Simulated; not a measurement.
# Direct or indirect: GePbSe2 sheet (Pm)

```
Pb Se Ge
1.0
     4.49115    0.00000    0.00000
     0.00000    4.17412    0.00000
     0.00000    0.00000   29.63906
Pb Se Ge
1 2 1
Direct
  0.92491 0.00000 0.36351
  0.00788 0.00000 0.26993
  0.46192 0.50000 0.35994
  0.38729 0.50000 0.27412
```

Method: PBE, independent particles, without spin-orbit coupling, line width 0.05 eV (Gaussian). The band structure gives a fundamental gap of 1.09 eV. The spectrum of vertical transitions near the edge:

```json
{"E (eV)": "0.60", "absorbance (%), E ∥ x": "0.00", "absorbance (%), E ∥ y": "0.00"}
{"E (eV)": "0.72", "absorbance (%), E ∥ x": "0.00", "absorbance (%), E ∥ y": "0.00"}
{"E (eV)": "0.84", "absorbance (%), E ∥ x": "0.00", "absorbance (%), E ∥ y": "0.00"}
{"E (eV)": "0.96", "absorbance (%), E ∥ x": "0.00", "absorbance (%), E ∥ y": "0.00"}
{"E (eV)": "1.08", "absorbance (%), E ∥ x": "0.00", "absorbance (%), E ∥ y": "0.00"}
{"E (eV)": "1.20", "absorbance (%), E ∥ x": "0.00", "absorbance (%), E ∥ y": "0.00"}
{"E (eV)": "1.32", "absorbance (%), E ∥ x": "0.17", "absorbance (%), E ∥ y": "0.01"}
{"E (eV)": "1.44", "absorbance (%), E ∥ x": "4.19", "absorbance (%), E ∥ y": "0.70"}
{"E (eV)": "1.56", "absorbance (%), E ∥ x": "6.18", "absorbance (%), E ∥ y": "7.34"}
{"E (eV)": "1.68", "absorbance (%), E ∥ x": "4.96", "absorbance (%), E ∥ y": "8.16"}
{"E (eV)": "1.80", "absorbance (%), E ∥ x": "4.39", "absorbance (%), E ∥ y": "8.60"}
{"E (eV)": "1.92", "absorbance (%), E ∥ x": "5.72", "absorbance (%), E ∥ y": "9.79"}
{"E (eV)": "2.04", "absorbance (%), E ∥ x": "11.38", "absorbance (%), E ∥ y": "14.58"}
{"E (eV)": "2.16", "absorbance (%), E ∥ x": "13.07", "absorbance (%), E ∥ y": "14.44"}
{"E (eV)": "2.28", "absorbance (%), E ∥ x": "12.42", "absorbance (%), E ∥ y": "12.23"}
{"E (eV)": "2.40", "absorbance (%), E ∥ x": "14.39", "absorbance (%), E ∥ y": "15.55"}
{"E (eV)": "2.52", "absorbance (%), E ∥ x": "13.27", "absorbance (%), E ∥ y": "15.17"}
{"E (eV)": "2.64", "absorbance (%), E ∥ x": "16.11", "absorbance (%), E ∥ y": "21.30"}
```

Problem. Is the gap direct or indirect, and about where do vertical transitions set in?

Solution. Indirect, by the band path, whose least direct gap is 1.40 eV. The curves fit this: they stay near zero above 1.09 eV and rise only from about 1.4 eV, though a forbidden direct transition would look alike. Lines are broadened by 0.05 eV, which spreads the edge, and phonons, which would give weak absorption from the fundamental gap up, are left out.

Cells made by substitution are models, which may or may not match a known phase.

Wall times of the underlying runs (PBE, GePbSe2, 4 atoms, k-mesh 6×7×1, cutoff 420 eV), all on 4 threads of Arm Neoverse V2, shared host:

| run | dense mesh | wall time |
| --- | --- | --- |
| cell relaxation | – | 61 s |
| SCF and bands | – | 20 s |
| SCF and optical response | 10×12×1 | 2.7 min |

[Logs are printed without paths, hosts, clocks, repeated set-up lines and the standing remarks that a program may print on its own settings, such as how far it seeks lower states.]
